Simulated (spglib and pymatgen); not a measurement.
**Tb(Al2Fe)4 in I4/mmm**

Space group I4/mmm (No. 139); a = b = 8.7135 Å, c = 4.9888 Å, α = β = γ = 90.00°

```tsv
atom	site	symmetry	x	y	z
Tb	2a	4/mmm	0.0000	0.0000	0.0000
Al	8i	m2m.	0.0000	0.3420	0.0000
Al	8j	m2m.	0.0000	0.2224	0.5000
Fe	8f	..2/m	0.2500	0.2500	0.2500
```

### Question
Expand the sites to the full conventional cell.

### Answer
26 atoms, in fractional coordinates:

| atom | x | y | z |
|---|---|---|---|
| Tb | 0.0000 | 0.0000 | 0.0000 |
| Tb | 0.5000 | 0.5000 | 0.5000 |
| Al | 0.0000 | 0.3420 | 0.0000 |
| Al | 0.0000 | 0.6580 | 0.0000 |
| Al | 0.1580 | 0.5000 | 0.5000 |
| Al | 0.3420 | 0.0000 | 0.0000 |
| Al | 0.5000 | 0.1580 | 0.5000 |
| Al | 0.5000 | 0.8420 | 0.5000 |
| Al | 0.6580 | 0.0000 | 0.0000 |
| Al | 0.8420 | 0.5000 | 0.5000 |
| Al | 0.0000 | 0.2224 | 0.5000 |
| Al | 0.0000 | 0.7776 | 0.5000 |
| Al | 0.2224 | 0.0000 | 0.5000 |
| Al | 0.2776 | 0.5000 | 0.0000 |
| Al | 0.5000 | 0.2776 | 0.0000 |
| Al | 0.5000 | 0.7224 | 0.0000 |
| Al | 0.7224 | 0.5000 | 0.0000 |
| Al | 0.7776 | 0.0000 | 0.5000 |
| Fe | 0.2500 | 0.2500 | 0.2500 |
| Fe | 0.2500 | 0.2500 | 0.7500 |
| Fe | 0.2500 | 0.7500 | 0.2500 |
| Fe | 0.2500 | 0.7500 | 0.7500 |
| Fe | 0.7500 | 0.2500 | 0.2500 |
| Fe | 0.7500 | 0.2500 | 0.7500 |
| Fe | 0.7500 | 0.7500 | 0.2500 |
| Fe | 0.7500 | 0.7500 | 0.7500 |

The structure is the DFT-relaxed one (GGA, GGA+U or r2SCAN) of Materials Project entry mp-3546. Analysis: spglib and pymatgen, 0.01 Å.
